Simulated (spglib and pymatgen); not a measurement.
Space group C2/m (No. 12); a = 11.2878 Å, b = 3.1085 Å, c = 7.2796 Å, α = γ = 90.00°, β = 106.61°

| atom | site | symmetry | x | y | z |
|---|---|---|---|---|---|
| Li | 4i | m | 0.1931 | 0.0000 | 0.6364 |
| Li | 4i | m | 0.1421 | 0.0000 | 0.0335 |
| Mg | 4i | m | 0.0248 | 0.5000 | 0.2969 |

Q: Describe the stacking of atomic layers parallel to (011) and the surface mesh of an ideal cut.

A: Surface mesh 7.916 Å × 11.288 Å, angle 105.2°, area 86.21 Å². The stacking repeats (up to a lateral shift) every 1.420 Å. Layers (atoms within 0.1 Å grouped), per mesh:

| layer | height (Å) | atoms | gap to next (Å) |
|---|---|---|---|
| 1 | 0.00 | Li | 0.19 |
| 2 | 0.19 | Li | 0.29 |
| 3 | 0.48 | Li | 0.19 |
| 4 | 0.67 | Mg | 0.27 |
| 5 | 0.94 | Mg | 0.19 |
| 6 | 1.13 | Li | 0.29 |

Structure: Materials Project mp-1094601, relaxed with DFT. By spglib and pymatgen, symprec 0.01 Å.
